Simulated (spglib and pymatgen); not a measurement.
**CoCu₂GeS₄: a form to analyse**

Space group I-42m (No. 121); a = b = 5.2713 Å, c = 10.5650 Å, α = β = γ = 90.00°

```json
[
 {"atom": "Co", "site": "2a", "symmetry": "-42m", "x": "0.0000", "y": "0.0000", "z": "0.0000"},
 {"atom": "Cu", "site": "4d", "symmetry": "-4..", "x": "0.0000", "y": "0.5000", "z": "0.2500"},
 {"atom": "Ge", "site": "2b", "symmetry": "-42m", "x": "0.0000", "y": "0.0000", "z": "0.5000"},
 {"atom": "S", "site": "8i", "symmetry": "..m", "x": "0.2464", "y": "0.2464", "z": "0.1250"}
]
```

Which lines does a powder of this crystal give with Cu Kα radiation (λ = 1.54184 Å)?

Simulated powder pattern, Cu Kα, λ = 1.54184 Å (kinematic, ideal powder, no thermal factors, no anomalous dispersion; the 30 strongest lines at most, above 1 %, up to 2θ = 90°):

| 2θ (°) | I/Imax (%) | hkl |
|---|---|---|
| 29.33 | 100 | (112) |
| 33.94 | 3.7 | (004) |
| 34.01 | 7.4 | (200) |
| 48.81 | 40 | (204) |
| 48.87 | 20 | (220) |
| 57.92 | 13 | (116) |
| 58.02 | 26 | (312) |
| 60.83 | 2.8 | (224) |
| 71.43 | 3.0 | (008) |
| 71.60 | 5.9 | (400) |
| 79.11 | 10.0 | (316) |
| 79.20 | 5.0 | (332) |
| 81.53 | 1.0 | (208) |
| 81.65 | 1.0 | (404) |
| 81.69 | 1.0 | (420) |

The structure is the DFT-relaxed one (GGA, GGA+U or r2SCAN) of Materials Project entry mp-6498. By spglib and pymatgen, symprec 0.01 Å.
